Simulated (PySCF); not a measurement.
C₂H₆Si₂, SMILES C#C[SiH2][SiH3] at its B3LYP/def2-SVP optimised geometry (Å):

```
10

C      2.1320    -1.0675    -0.0012
C      0.9148    -1.1087     0.0000
Si    -0.9246    -1.1087     0.0000
Si    -1.7127     1.1145     0.0000
H      3.2067    -1.0390    -0.0020
H     -1.4142    -1.8313     1.2105
H     -1.4140    -1.8311    -1.2107
H     -3.2067     1.1226    -0.0005
H     -1.2261     1.8313    -1.2153
H     -1.2269     1.8311     1.2157
```

Method: B3LYP/def2-TZVP (PySCF). Cells within 0.4 Å of a nucleus heavier than hydrogen are left out (blank, or x).

Map of the deformation density (molecule minus spherical neutral atoms) (e/bohr³) on the plane z = 0.0 Å:

```
|1111111111111111111111111|
|1111111111111111111111111|
|1111111111111111111111111|
|1111111111111111111111111|
|1111111111111111111111111|
|1111111111111111111111111|
|1111111001111111111111111|
|1111111000111111111111111|
|1111111000001111111111111|
|11110441x0000111111111111|
|11110452xx000111111111111|
|1111111113210011111111111|
|1111111124310001100011111|
|1111111113201103201100111|
|1111110000x146x9xx7500111|
|1111110000x135x87x4200111|
|1111111001001102101001111|
|1111111110000001101111111|
|1111111111000111111111111|
|1111111111111111111111111|
|1111111111111111111111111|
|1111111111111111111111111|
|1111111111111111111111111|
|1111111111111111111111111|
|1111111111111111111111111|
```
Scale: ten equal steps from -0.017 (start of '0') to 0.122 (end of '9'), in the order '0123456789'; x runs from -5.50 to 5.50, y from -5.50 (bottom) to 5.50 (top).
